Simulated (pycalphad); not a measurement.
CALPHAD calculation (pycalphad, COST 507 light-alloy database (1999)), 1 atm. The data set is of 1999 and partly superseded. Amounts are mole fractions of atoms.

### Question
Give the equilibrium state of Fe-21.5Mg (at.%) at 1175 K.

### Answer
BCC_A2, fraction 0.785, with 0.07 Mg at.%; LIQUID, fraction 0.215, with 99.93 Mg at.%.

### Question
Give the equilibrium state of Fe-21.5Mg (at.%) at 550 K.

### Answer
BCC_A2, fraction 0.785, with <0.01 Mg at.%; HCP_A3, fraction 0.215, with >99.99 Mg at.%.

BCC_A2 is bcc; HCP_A3 is hcp.
